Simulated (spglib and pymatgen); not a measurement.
Simulated powder pattern, Cu Kα, λ = 1.54184 Å (kinematic, ideal powder, no thermal factors, no anomalous dispersion; the 14 strongest lines at most, above 1 %, up to 2θ = 90°):

```json
[
 {"2θ (°)": "20.93", "I/Imax (%)": "30"},
 {"2θ (°)": "30.48", "I/Imax (%)": "100"},
 {"2θ (°)": "32.21", "I/Imax (%)": "23"},
 {"2θ (°)": "32.88", "I/Imax (%)": "17"},
 {"2θ (°)": "36.67", "I/Imax (%)": "34"},
 {"2θ (°)": "44.67", "I/Imax (%)": "11"},
 {"2θ (°)": "48.40", "I/Imax (%)": "16"},
 {"2θ (°)": "50.06", "I/Imax (%)": "9.3"},
 {"2θ (°)": "54.83", "I/Imax (%)": "8.0"},
 {"2θ (°)": "56.13", "I/Imax (%)": "10.0"},
 {"2θ (°)": "59.12", "I/Imax (%)": "17"},
 {"2θ (°)": "59.33", "I/Imax (%)": "15"},
 {"2θ (°)": "62.22", "I/Imax (%)": "7.8"},
 {"2θ (°)": "73.49", "I/Imax (%)": "8.5"}
]
```

Q: Which structure gives this pattern?
A. YbMgPb, P-62m (No. 189), a = b = 8.4903 Å, c = 4.0572 Å, α = β = 90.00°, γ = 120.00°
B. YbZnPb, P6₃mc (No. 186), a = b = 4.7557 Å, c = 7.5782 Å, α = β = 90.00°, γ = 120.00°
C. YbHgPb, P6₃/mmc (No. 194), a = b = 5.1248 Å, c = 7.3821 Å, α = β = 90.00°, γ = 120.00°
D. YbMgSn, P-62m (No. 189), a = b = 7.6637 Å, c = 4.7101 Å, α = β = 90.00°, γ = 120.00°

A: A, YbMgPb, P-62m (No. 189), a = b = 8.4903 Å, c = 4.0572 Å, α = β = 90.00°, γ = 120.00°

Other candidates: YbHgPb, DFT-relaxed, Materials Project mp-571493; YbMgSn, DFT-relaxed, Materials Project mp-569745; YbZnPb, DFT-relaxed, Materials Project mp-1077097.

The structure is the DFT-relaxed one (GGA, GGA+U or r2SCAN) of Materials Project entry mp-1079319. By spglib and pymatgen, symprec 0.01 Å.
